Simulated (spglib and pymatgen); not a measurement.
Film: Li3YBi2, P-3m1 (No. 164), a = b = 4.6380 Å, c = 7.3243 Å, α = β = 90.00°, γ = 120.00°.

Substrate: SrTiO3, Pm-3m (No. 221), a = b = c = 3.9127 Å, α = β = γ = 90.00°; face (111).

Find a small coincidence cell for low-index faces of Li3YBi2 on SrTiO3 (111), and its misfit.

One answer among several that fit: lattice matching after Zur and McGill, cells up to 250 Å², about 3 % in length and 1 % in angle, strain as put on the film; geometry alone, chemistry at the interface ignored.

```tsv
film face	film meshes	substrate meshes	area (Å²)	side 1 (Å)	side 2 (Å)	angle (°)	strain 1 (%)	strain 2 (%)
(001)	13	9	238.6	16.60	16.60	60.0	-0.7	-0.7
(100)	none	–	–	–	–	–	–	–
(110)	none	–	–	–	–	–	–	–
(012)	none	–	–	–	–	–	–	–
```

SrTiO3: Structure: Materials Project mp-5229, relaxed with DFT.

Coordinates from mp-1018782 of the Materials Project (computed, not measured). Analysis: spglib and pymatgen, 0.01 Å.
